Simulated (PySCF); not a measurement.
Gas-phase reaction: WO2F2 + 2 F2 ⇌ WF6 + O2

Energies from PySCF, thermal terms from the rigid-rotor harmonic-oscillator model, ideal gas at 1 bar. † marks an energy on the PBE0/def2-TZVP geometry and frequencies; other levels use their own. CCSD(T) freezes the core. Open shells (unrestricted): O2 (multiplicity 3); the rest are closed-shell singlets. B3LYP is the form with VWN-RPA correlation. W: scalar-relativistic def2 core potential, no spin-orbit coupling. WO2F2: computed as isolated molecules; such fragments, hydroxides, amides, oligomers or adducts are transient or little studied in the gas. CCSD(T) isn't extrapolated to the basis-set limit. Warning, large T1 diagnostic: WF6, WO2F2 (CCSD(T)/def2-SVP†).

PBE/def2-SVP gives ΔH°(298 K) = -807 kJ.

Question: What do CCSD(T)/def2-SVP†, PBE0/def2-TZVP, B3LYP/def2-TZVP† give?

Answer: CCSD(T)/def2-SVP†: -762 kJ; PBE0/def2-TZVP: -798 kJ; B3LYP/def2-TZVP†: -783 kJ. For scale, ΔH°(298 K) is -807 kJ at this level, -797 kJ at ωB97M-V/def2-TZVP†, and runs from -1028 to -721 kJ over the 17 levels computed († marks an energy on the PBE0/def2-TZVP geometry).
